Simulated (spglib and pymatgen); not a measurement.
Ta3I7 in Cmce

```cif
data_I56Ta24
_chemical_formula_sum 'Ta24 I56'
_space_group_name_H-M_alt 'Cmce'
_space_group_IT_number 64
_space_group_name_Hall '-C 2ac 2'
_cell_length_a 15.25258
_cell_length_b 15.18040
_cell_length_c 12.85871
_cell_angle_alpha 90.000
_cell_angle_beta 90.000
_cell_angle_gamma 90.000
loop_
_atom_site_label
_atom_site_type_symbol
_atom_site_symmetry_multiplicity
_atom_site_Wyckoff_symbol
_atom_site_fract_x
_atom_site_fract_y
_atom_site_fract_z
_atom_site_occupancy
Ta1 Ta 8 f 0.00000 0.39777 0.43037 1
Ta2 Ta 16 g 0.10165 0.05064 0.10417 1
I1 I 8 e 0.25000 0.13375 0.25000 1
I2 I 16 g 0.12275 0.22033 0.01811 1
I3 I 8 d 0.25547 0.00000 0.00000 1
I4 I 8 f 0.00000 0.12776 0.26281 1
I5 I 16 g 0.12221 0.40351 0.26554 1
```

### Question
Decompose the zone-centre vibrations into irreducible representations and say which are IR or Raman active.

### Answer
Point group mmm, 40 atoms in the primitive cell, 120 modes. Γ = 15Ag + 15B1g + 14B2g + 16B3g + 13Au + 17B1u + 16B2u + 14B3u. Acoustic: B1u + B2u + B3u. IR active: 16B1u + 15B2u + 13B3u. Raman active: 15Ag + 15B1g + 14B2g + 16B3g. Silent: 13Au. (Labels as in phonopy's character tables, standard setting.)

The structure is the DFT-relaxed one (GGA, GGA+U or r2SCAN) of Materials Project entry mp-23238. Analysis: spglib and pymatgen, 0.01 Å.
